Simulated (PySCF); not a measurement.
Exercise with solution: oscillator strength and radiative lifetime

SiH₂I₂, SMILES I[SiH2]I.

Geometry optimised at PBE0-D3(BJ)/def2-SVP. The isomer is the one that the SMILES or the coordinates give; other isomers of the formula were not compared. The def2 effective core potentials stand for the cores of I; spin–orbit coupling is left out.

TDDFT-CAM-B3LYP/def2-SVPD run with PySCF 2.14.0 puts the first singlet state with f over 0.02 at 5.13 eV (vertical), with the transition dipole (-0.591, 0.000, 0.000) in atomic units.

Q: Find the oscillator strength, the wavelength and the radiative lifetime that this transition would have in vacuum if emission retraced absorption.

A: 
|μ|² = 0.3493 au, so |μ| = 1.50 D. ΔE = 5.13/27.211 = 0.1885 hartree. f = (2/3) ΔE |μ|² = 0.044 (the program prints 0.044).
λ = 1239.84/5.13 = 242 nm; ν = 41376 cm⁻¹.
Einstein's coefficient A = 0.6670 ν² f s⁻¹ (ν in cm⁻¹) = 5.0e7 s⁻¹, so τ = 1/A = 20 ns. This state is S1. The figure is the radiative limit of this one transition; relaxation, internal conversion, crossing to triplets and a medium change what is measured.
